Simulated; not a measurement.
One start relaxed at several levels (unnamed code in def2-TZVP; the program runs unrestricted): [C4H11Ge]+, multiplicity 3.

```xyz
16

C     -1.4279    -0.4017     1.2795
C     -0.2816    -0.4680     0.2370
C     -0.8613    -0.3011    -1.1667
C      0.7275     0.6727     0.5085
Ge     2.2539     0.5983    -0.7112
H     -2.1070    -1.1918     1.1088
H     -1.9295     0.5499     1.2181
H     -0.9927    -0.5240     2.2943
H      0.2651    -1.4237     0.3079
H     -1.4359     0.5986    -1.2530
H     -0.0462    -0.3173    -1.9069
H     -1.5120    -1.1383    -1.4301
H      1.1134     0.6328     1.5352
H      0.2100     1.6514     0.3699
H      3.4119     1.6417    -0.7250
H      2.6125    -0.5796    -1.6663
```
Charge +1, spin multiplicity 3.

Bonds are judged by distance (1.2 times the sum of covalent radii, 1.32 for bridging hydrogen, 1.5 where pieces are held stiffly; atoms across a flat four-ring of two O, N, S or halogen bridges, and doubly bridged s-block atoms, are not joined).

The multiplicity alone is fixed; the levels may sit in different spatial states.

| level | first stationary point | lowering from it (kcal/mol) | final structure | point group | C–C bonds (Å) | C–Ge bonds (Å) | C–H bonds (Å) | lowest mode (cm⁻¹) | rough cost (core-s, shared machine) |
|---|---|---|---|---|---|---|---|---|---|
| PBE | minimum | 0.0 | same bonds | C1 | 1.484 to 1.607 | 2.226 | 1.095 to 1.103 | 38 | 900 |
| r2SCAN | minimum | 0.0 | same bonds | C1 | 1.482 to 1.596 | 2.211 | 1.088 to 1.095 | 34 | 2000 |
| B3LYP (VWN5) | minimum | 0.0 | same bonds | C1 | 1.478 to 1.600 | 2.287 | 1.088 to 1.093 | 40 | 2000 |
| PBE0 | minimum | 0.0 | same bonds | C1 | ? | ? | ? | 30 | 2000 |

**Question.** Estimate the withheld PBE0 entries.

**Answer.** 
- PBE0, C–C bonds (Å): 1.477 to 1.582
- PBE0, C–Ge bonds (Å): 2.229
- PBE0, C–H bonds (Å): 1.089 to 1.095

PBE: At this level the state lies 52.1 kcal/mol above the end found at multiplicity 1.
PBE, B3LYP (VWN5), PBE0: At the end point <S²> = 2.00.
r2SCAN: At this level the state lies 50.4 kcal/mol above the end found at multiplicity 1.
r2SCAN: At the end point <S²> = 2.01.
B3LYP (VWN5): At this level the state lies 51.9 kcal/mol above the end found at multiplicity 1.
PBE0: At this level the state lies 54.8 kcal/mol above the end found at multiplicity 1.
